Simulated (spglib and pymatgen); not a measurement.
```
Ce(InPt)2
1.0
   10.27945     0.00000     0.00000
    0.00000     4.49859     0.00000
   -4.73629     0.00000     9.16027
Ce In Pt
4 8 8
Direct
  0.40210   0.75000   0.70930
  0.59790   0.25000   0.29070
  0.04610   0.75000   0.79230
  0.95390   0.25000   0.20770
  0.88250   0.75000   0.42560
  0.11750   0.25000   0.57440
  0.59390   0.25000   0.96140
  0.40610   0.75000   0.03860
  0.64690   0.75000   0.55540
  0.35310   0.25000   0.44460
  0.77210   0.75000   0.89890
  0.22790   0.25000   0.10110
  0.37760   0.75000   0.29630
  0.62240   0.25000   0.70370
  0.15900   0.75000   0.42200
  0.84100   0.25000   0.57800
  0.70670   0.75000   0.13300
  0.29330   0.25000   0.86700
  0.07200   0.75000   0.10230
  0.92800   0.25000   0.89770
```

Determine the space group and list the independent atoms.

Monoclinic, point group 2/m, Pearson symbol mP20; the primitive cell holds 20 atoms. Sites, in one of the equivalent choices of origin:

Space group P2₁/m (No. 11); a = 10.279 Å, b = 4.499 Å, c = 10.312 Å, α = 90.00°, β = 117.34°, γ = 90.00°

| atom | site | symmetry | x | y | z |
|---|---|---|---|---|---|
| Ce | 2e | m | 0.5979 | 0.2500 | 0.2907 |
| Ce | 2e | m | 0.9539 | 0.2500 | 0.2077 |
| In | 2e | m | 0.1175 | 0.2500 | 0.5744 |
| In | 2e | m | 0.4061 | 0.7500 | 0.0386 |
| In | 2e | m | 0.3531 | 0.2500 | 0.4446 |
| In | 2e | m | 0.2279 | 0.2500 | 0.1011 |
| Pt | 2e | m | 0.3776 | 0.7500 | 0.2963 |
| Pt | 2e | m | 0.1590 | 0.7500 | 0.4220 |
| Pt | 2e | m | 0.2933 | 0.2500 | 0.8670 |
| Pt | 2e | m | 0.0720 | 0.7500 | 0.1023 |

The structure is the DFT-relaxed one (GGA, GGA+U or r2SCAN) of Materials Project entry mp-602328. Worked out with spglib and pymatgen to 0.01 Å.
